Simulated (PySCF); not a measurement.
Gas-phase reaction: GeH2 + F2 = GeH2F2

Computed with PySCF and rigid-rotor harmonic-oscillator thermochemistry at 1 bar. † marks an energy on the PBE0/def2-TZVP geometry and frequencies; other levels use their own. CCSD(T) freezes the core. 6-31G* has spherical d functions here. All species are closed-shell singlets. B3LYP is the form with VWN-RPA correlation. Ge: all electrons, no relativistic terms. GeH2, GeH2F2: computed as isolated molecules; such fragments, hydroxides, amides, oligomers or adducts are transient or little studied in the gas. CCSD(T) isn't extrapolated to the basis-set limit; its ΔH°(298 K) is -793.2 kJ in def2-SVP and -819.1 kJ in def2-TZVPP. The harmonic model lacks anharmonicity and excited electronic states, which grow with temperature; levels with a mode under 35 cm⁻¹ are left out.

```tsv
level	ΔE electronic, kJ	ΔH°(298 K), kJ	ΔS°(298 K), J/K	ΔG°(2000 K), kJ
B3LYP/def2-TZVP†	-800	-788	-145	-508
CCSD(T)/def2-SVP†	-806	-793	-145	-514
HF/6-31G*	-837	-823	-147	-538
M06-2X/def2-TZVP†	-868	-855	-145	-576
PBE0/def2-SVP†	-810	-797	-145	-518
PBE0/def2-TZVP	-820	-807	-145	-528
r2SCAN/def2-TZVP†	-836	-823	-145	-544
LDA/def2-TZVP†	-839	-826	-145	-546
ωB97M-V/def2-TZVP†	-819	-806	-145	-527
ωB97X-V/def2-TZVP†	-833	-820	-145	-540
```
ΔH° is lowest at M06-2X/def2-TZVP† and highest at B3LYP/def2-TZVP†. No reference value is set beside these.
